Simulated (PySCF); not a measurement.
Gas-phase reaction: 2 AlH3 + C4H8 (isobutene) ⇌ 2 AlH(CH3)2

Energies from PySCF, thermal terms from the rigid-rotor harmonic-oscillator model, ideal gas at 1 bar. † marks an energy on the PBE0/def2-TZVP geometry and frequencies; other levels use their own. MP2 and CCSD(T) freeze the core. 6-31G* has spherical d functions here. All species are closed-shell singlets. B3LYP is the form with VWN-RPA correlation. AlH3, AlH(CH3)2: computed as isolated molecules; such fragments, hydroxides, amides, oligomers or adducts are transient or little studied in the gas. MP2 isn't extrapolated to the basis-set limit. CCSD(T) isn't extrapolated to the basis-set limit.

```json
[
 {"level": "B3LYP/6-31G*", "ΔH°(298 K), kJ": "…"},
 {"level": "BLYP/def2-TZVP†", "ΔH°(298 K), kJ": "-214"},
 {"level": "CCSD(T)/def2-SVP†", "ΔH°(298 K), kJ": "-191"},
 {"level": "M06-2X/def2-TZVP†", "ΔH°(298 K), kJ": "…"},
 {"level": "MP2/def2-SVP†", "ΔH°(298 K), kJ": "…"},
 {"level": "MP2/def2-TZVPP†", "ΔH°(298 K), kJ": "…"},
 {"level": "PBE/def2-SVP", "ΔH°(298 K), kJ": "-228"},
 {"level": "PBE0/def2-QZVP†", "ΔH°(298 K), kJ": "-252"},
 {"level": "r2SCAN/def2-TZVP†", "ΔH°(298 K), kJ": "-253"},
 {"level": "LDA/def2-TZVP†", "ΔH°(298 K), kJ": "-264"}
]
```

Task: Complete the blanks.

Result: 
- B3LYP/6-31G*, ΔH°(298 K), kJ: -205
- M06-2X/def2-TZVP†, ΔH°(298 K), kJ: -263
- MP2/def2-SVP†, ΔH°(298 K), kJ: -211
- MP2/def2-TZVPP†, ΔH°(298 K), kJ: -244
